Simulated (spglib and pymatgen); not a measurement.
EuZnGe in P-6m2

Space group P-6m2 (No. 187); a = 4.296 Å, b = 4.296 Å, c = 4.463 Å, α = 90.00°, β = 90.00°, γ = 120.00°

```
atom  site  symmetry       x       y       z
----  ----  --------  ------  ------  ------
Eu      1a      -6m2  0.0000  0.0000  0.0000
Zn      1d      -6m2  0.3333  0.6667  0.5000
Ge      1f      -6m2  0.6667  0.3333  0.5000
```

The cell is strained by -3 % along [111]; perpendicular directions and fractional coordinates are kept.

Question: Give the symmetry of the changed crystal and its independent sites.

Answer: Monoclinic, point group 2 (order 2, from 12), Pearson symbol mS6. Geometry alone; nothing is said of energy. Sites in one of the equivalent settings:

Space group C2 (No. 5); a = 4.234 Å, b = 7.440 Å, c = 4.394 Å, α = γ = 90.00°, β = 91.74°

| atom | site | symmetry | x | y | z |
|---|---|---|---|---|---|
| Eu | 2a | 2 | 0.0000 | 0.0000 | 0.0000 |
| Zn | 2b | 2 | 0.5000 | 0.1667 | 0.5000 |
| Ge | 2b | 2 | 0.5000 | 0.8333 | 0.5000 |

Structure: Materials Project mp-1009504, relaxed with DFT. Analysis: spglib and pymatgen, 0.01 Å.
